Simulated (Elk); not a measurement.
Worked example: self-consistent single point of CdTe (R3m, 2 atoms in the cell) in Elk.

Method: PBE, all-electron FP-LAPW, Elk's shipped species files, APW+lo basis with extra local orbitals run with Elk.

```
CELL_PARAMETERS angstrom
      0.00000     3.24972     3.24972
      3.24972     0.00000     3.24972
      3.24972     3.24972     0.00000
ATOMIC_POSITIONS crystal
  Cd 0.00444 0.00444 0.00444
  Te 0.25000 0.25000 0.25000
```

Reference input (self-consistent single point, DFT, PBE, all-electron FP-LAPW, Elk's shipped species files, APW+lo basis with extra local orbitals): xctype = 20; rgkmax = 7.5; swidth = 0.00183747 Ha; ngridk = 3 3 3; tforce = true; gmaxvr = 18 1/bohr; lmaxapw = 10; lmaxo = 8; nxlo = 2; lorbcnd = true; lradstp = 2; nrmtscf = 2. This run's input differs from it in these lines:

```diff
@@ -42,2 +42,8 @@
 
+epspot
+  3.7e-16
+
+epsengy
+  3.7e-14
+
 maxscl
```

Output, abridged:

```
│ Self-consistent loop started │
│ Loop number : 1 │
 total energy                :     -12399.7558254
│ Loop number : 2 │
 total energy                :     -12399.7577919
RMS change in Kohn-Sham potential (target) :   0.9256568122E-01 (  0.3700000000E-15)
Absolute change in total energy (target)   :   0.1966525542E-02 (  0.3700000000E-13)
│ Loop number : 3 │
 total energy                :     -12399.5988803
RMS change in Kohn-Sham potential (target) :   0.9007796643E-01 (  0.3700000000E-15)
Absolute change in total energy (target)   :   0.1584199586     (  0.3700000000E-13)
│ Loop number : 4 │
   [... lines left out ...]
Absolute change in total energy (target)   :   0.2298111212E-07 (  0.3700000000E-13)
│ Loop number : 98 │
 total energy                :     -12392.9949902
RMS change in Kohn-Sham potential (target) :   0.4213545088E-08 (  0.3700000000E-15)
Absolute change in total energy (target)   :   0.2468732418E-07 (  0.3700000000E-13)
│ Loop number : 99 │
 total energy                :     -12392.9949903
RMS change in Kohn-Sham potential (target) :   0.4480371578E-08 (  0.3700000000E-15)
Absolute change in total energy (target)   :   0.7757626008E-07 (  0.3700000000E-13)
│ Loop number : 100 │
Reached self-consistent loops maximum

Energies :
 Fermi                       :     0.144825644487
 total energy                :     -12392.9949901

Density of states at Fermi energy :   0.1548852687
 (states/Hartree/unit cell)

Estimated indirect band gap :   0.2444494876E-01
 from k-point      1 to k-point      1
Estimated direct band gap   :   0.2444494876E-01
 at k-point      1

   [... lines left out ...]
 total in muffin-tins        :    95.85833885
 total calculated charge     :    99.99846631
 total charge                :    100.0000000
 error                       :   0.1533689401E-02

│ Self-consistent loop stopped │

Forces :
 species :    1 (Cd)
  atom :    1
   Hellmann-Feynman          :     0.02398126    0.02398126    0.02398126
   IBS                       :    -0.02676587   -0.02676587   -0.02676587
   total force               :    -0.00278461   -0.00278461   -0.00278461
   total magnitude           :     0.00482309
 species :    2 (Te)
  atom :    1
   Hellmann-Feynman          :     0.01699281    0.01699281    0.01699281
   IBS                       :    -0.01420820   -0.01420820   -0.01420820
   total force               :     0.00278461    0.00278461    0.00278461
   total magnitude           :     0.00482309
```

The run ended unconverged after 100 iterations. 

The starting cell has typed, rounded lattice constants, without a prior relaxation at this level. Its lattice was rescaled by up to half a per cent. One atom was moved a little off its site on purpose. Spin-orbit coupling is off. Values depend on the basis (sphere radii, cutoffs, local orbitals), which need not be converged.

Cost on one core of a shared machine: roughly 4 min.
